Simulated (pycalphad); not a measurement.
**Phase fractions of Al-3.88Sn-0.26Zn (at.%)**

All values are pycalphad results on the COST 507 light-alloy database (1999) (1 atm), not direct measurements. These are 1990s assessments: newer ones move some temperatures and phases. Amounts are mole fractions of atoms.

```json
[
 {"T (K)": "940", "LIQUID": "1.000", "FCC_A1": "-", "BCT_A5": "-"},
 {"T (K)": "900", "LIQUID": "___", "FCC_A1": "___", "BCT_A5": "-"},
 {"T (K)": "860", "LIQUID": "0.119", "FCC_A1": "0.881", "BCT_A5": "-"},
 {"T (K)": "820", "LIQUID": "0.063", "FCC_A1": "0.937", "BCT_A5": "-"},
 {"T (K)": "780", "LIQUID": "0.053", "FCC_A1": "0.947", "BCT_A5": "-"},
 {"T (K)": "740", "LIQUID": "0.048", "FCC_A1": "0.952", "BCT_A5": "-"},
 {"T (K)": "700", "LIQUID": "0.045", "FCC_A1": "0.955", "BCT_A5": "-"},
 {"T (K)": "660", "LIQUID": "___", "FCC_A1": "___", "BCT_A5": "-"},
 {"T (K)": "620", "LIQUID": "0.042", "FCC_A1": "0.958", "BCT_A5": "-"},
 {"T (K)": "580", "LIQUID": "0.041", "FCC_A1": "0.959", "BCT_A5": "-"},
 {"T (K)": "540", "LIQUID": "0.040", "FCC_A1": "0.960", "BCT_A5": "-"},
 {"T (K)": "500", "LIQUID": "-", "FCC_A1": "0.961", "BCT_A5": "0.039"},
 {"T (K)": "460", "LIQUID": "-", "FCC_A1": "0.961", "BCT_A5": "0.039"},
 {"T (K)": "420", "LIQUID": "-", "FCC_A1": "0.961", "BCT_A5": "0.039"},
 {"T (K)": "380", "LIQUID": "-", "FCC_A1": "0.961", "BCT_A5": "0.039"}
]
```

### Question
Some entries are withheld; supply them.

### Answer

- 900, LIQUID: 0.615
- 900, FCC_A1: 0.385
- 660, LIQUID: 0.043
- 660, FCC_A1: 0.957

FCC_A1 is fcc; BCT_A5 is bct (Sn).
